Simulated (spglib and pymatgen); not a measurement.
Consider the following.

```cif
data_Cs8Mo4O16
_chemical_formula_sum 'Cs8 Mo4 O16'
_space_group_name_H-M_alt 'P 1'
_space_group_IT_number 1
_cell_length_a 8.53672
_cell_length_b 6.53834
_cell_length_c 11.60642
_cell_angle_alpha 90.000
_cell_angle_beta 90.000
_cell_angle_gamma 90.000
loop_
_space_group_symop_operation_xyz
  'x, y, z'
loop_
_atom_site_label
_atom_site_type_symbol
_atom_site_fract_x
_atom_site_fract_y
_atom_site_fract_z
_atom_site_occupancy
Cs1 Cs 0.67068 0.25000 0.41552 1
Cs2 Cs 0.32932 0.75000 0.58448 1
Cs3 Cs 0.82932 0.75000 0.91552 1
Cs4 Cs 0.17068 0.25000 0.08448 1
Cs5 Cs 0.99025 0.25000 0.70633 1
Cs6 Cs 0.00975 0.75000 0.29367 1
Cs7 Cs 0.50975 0.75000 0.20633 1
Cs8 Cs 0.49025 0.25000 0.79367 1
Mo1 Mo 0.22585 0.25000 0.42102 1
Mo2 Mo 0.77415 0.75000 0.57898 1
Mo3 Mo 0.27415 0.75000 0.92102 1
Mo4 Mo 0.72585 0.25000 0.07898 1
O1 O 0.01920 0.25000 0.41884 1
O2 O 0.98080 0.75000 0.58116 1
O3 O 0.48080 0.75000 0.91884 1
O4 O 0.51920 0.25000 0.08116 1
O5 O 0.29474 0.25000 0.56528 1
O6 O 0.70526 0.75000 0.43472 1
O7 O 0.20526 0.75000 0.06528 1
O8 O 0.79474 0.25000 0.93472 1
O9 O 0.29714 0.47178 0.35099 1
O10 O 0.70286 0.52822 0.64901 1
O11 O 0.20286 0.52822 0.85099 1
O12 O 0.79714 0.47178 0.14901 1
O13 O 0.79714 0.02822 0.14901 1
O14 O 0.20286 0.97178 0.85099 1
O15 O 0.70286 0.97178 0.64901 1
O16 O 0.29714 0.02822 0.35099 1
```

Question: Reduce this cell to its standard setting and name the space group.

Answer: Orthorhombic, point group mmm, Pearson symbol oP28; the primitive cell holds 28 atoms. Sites, in one of the equivalent choices of origin:

Space group Pnma (No. 62); a = 8.5367 Å, b = 6.5383 Å, c = 11.6064 Å, α = β = γ = 90.00°

| atom | site | symmetry | x | y | z |
|---|---|---|---|---|---|
| Cs | 4c | .m. | 0.1707 | 0.2500 | 0.0845 |
| Cs | 4c | .m. | 0.0098 | 0.7500 | 0.2937 |
| Mo | 4c | .m. | 0.2258 | 0.2500 | 0.4210 |
| O | 4c | .m. | 0.0192 | 0.2500 | 0.4188 |
| O | 4c | .m. | 0.2053 | 0.7500 | 0.0653 |
| O | 8d | 1 | 0.2971 | 0.0282 | 0.3510 |

The structure is the DFT-relaxed one (GGA, GGA+U or r2SCAN) of Materials Project entry mp-1194312. Analysis: spglib and pymatgen, 0.01 Å.
